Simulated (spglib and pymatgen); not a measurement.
Simulated powder pattern, Cu Kα1, λ = 1.54056 Å (kinematic, ideal powder, no thermal factors, no anomalous dispersion; the 14 strongest lines at most, above 1 %, up to 2θ = 90°):

```json
[
 {"2θ (°)": "12.20", "I/Imax (%)": "100"},
 {"2θ (°)": "19.72", "I/Imax (%)": "32"},
 {"2θ (°)": "20.08", "I/Imax (%)": "35"},
 {"2θ (°)": "20.53", "I/Imax (%)": "27"},
 {"2θ (°)": "21.22", "I/Imax (%)": "62"},
 {"2θ (°)": "23.14", "I/Imax (%)": "45"},
 {"2θ (°)": "24.54", "I/Imax (%)": "67"},
 {"2θ (°)": "25.69", "I/Imax (%)": "20"},
 {"2θ (°)": "35.27", "I/Imax (%)": "26"},
 {"2θ (°)": "38.14", "I/Imax (%)": "26"},
 {"2θ (°)": "38.24", "I/Imax (%)": "58"},
 {"2θ (°)": "45.40", "I/Imax (%)": "17"},
 {"2θ (°)": "54.99", "I/Imax (%)": "20"},
 {"2θ (°)": "61.50", "I/Imax (%)": "19"}
]
```

Which structure gives this pattern?
(A) Al2Si2H4O9, Cc (No. 9), a = 5.2152 Å, b = 9.0575 Å, c = 14.5899 Å, α = γ = 90.00°, β = 96.42°
(B) Al2Si2H4O9, P1 (No. 1), a = 5.2130 Å, b = 7.4788 Å, c = 9.0515 Å, α = 88.21°, β = 89.73°, γ = 75.03°
(C) Mg3Si4H2O12, P-1 (No. 2), a = 5.3283 Å, b = 5.3413 Å, c = 9.6234 Å, α = 79.82°, β = 84.10°, γ = 60.14°

A, Al2Si2H4O9, Cc (No. 9), a = 5.2152 Å, b = 9.0575 Å, c = 14.5899 Å, α = γ = 90.00°, β = 96.42°

Other candidates: Al2Si2H4O9, DFT-relaxed, Materials Project mp-541152; Mg3Si4H2O12, DFT-relaxed, Materials Project mp-696497.

Structure: Materials Project mp-721216, relaxed with DFT. By spglib and pymatgen, symprec 0.01 Å.
